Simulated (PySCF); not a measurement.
Gas-phase reaction: 2 SiHF₃ + 2 SiH₂F ⇌ Si₂H₆ + 2 SiF₄

Energies from PySCF, thermal terms from the rigid-rotor harmonic-oscillator model, ideal gas at 1 bar. † marks an energy on the PBE0/def2-TZVP geometry and frequencies; other levels use their own. MP2 and CCSD(T) freeze the core. Open shells (unrestricted): SiH₂F (multiplicity 2); the rest are closed-shell singlets. SiH₂F: computed as isolated molecules; such fragments, hydroxides, amides, oligomers or adducts are transient or little studied in the gas. MP2 isn't extrapolated to the basis-set limit; its ΔH°(298 K) is -366.0 kJ in def2-SVP and -374.0 kJ in def2-TZVPP. CCSD(T) isn't extrapolated to the basis-set limit; its ΔH°(298 K) is -369.6 kJ in def2-SVP and -382.9 kJ in def2-TZVPP. The harmonic model lacks anharmonicity and excited electronic states, which grow with temperature; levels with a mode under 35 cm⁻¹ are left out. Internal rotation in Si₂H₆ is treated as a harmonic vibration of one conformer, which makes the entropy rough.

```
level                ΔE electronic, kJ  ΔH°(298 K), kJ  ΔS°(298 K), J/K  ΔG°(600 K), kJ
-------------------  -----------------  --------------  ---------------  --------------
CCSD(T)/def2-SVP†                 -376            -370             -214            -243
CCSD(T)/def2-TZVPP†               -389            -383             -214            -256
M06-2X/def2-TZVP†                 -373            -367             -214            -240
MP2/def2-SVP†                     -372            -366             -214            -239
PBE/def2-SVP                      -366            -360             -212            -235
PBE0/def2-SVP†                    -375            -369             -214            -243
r2SCAN/def2-TZVP†                 -369            -363             -214            -236
LDA/def2-TZVP†                    -416            -410             -214            -283
ωB97M-V/def2-TZVP†                -390            -384             -214            -257
ωB97X-V/def2-TZVP†                -389            -383             -214            -256
```
ΔH° is lowest at LDA/def2-TZVP† and highest at PBE/def2-SVP. No reference value is set beside these.
